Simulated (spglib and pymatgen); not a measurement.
Li: cubic, a = 6.8648 Å, b = 6.8648 Å, c = 6.8648 Å, α = 90.00°, β = 90.00°, γ = 90.00°.

Question: Compute d for (-2 3 0) and (3 -1 3) and their interplanar angle.

Answer: d(-2 3 0) = 1.904 Å, d(3 -1 3) = 1.575 Å, angle between normals 124.9°; both lie in the zone [9 6 -7].

Question: Give the spacings of the planes (320) and (2 3 -1) and the angle between them.

Answer: d(320) = 1.904 Å, d(2 3 -1) = 1.835 Å, angle between normals 27.2°; both lie in the zone [-2 3 5].

Question: Compute d for (221) and (1 -2 1) and their interplanar angle.

Answer: d(221) = 2.288 Å, d(1 -2 1) = 2.803 Å, angle between normals 97.8°; both lie in the zone [4 -1 -6].

The structure is the DFT-relaxed one (GGA, GGA+U or r2SCAN) of Materials Project entry mp-567337. (spglib and pymatgen; tolerance 0.01 Å.)
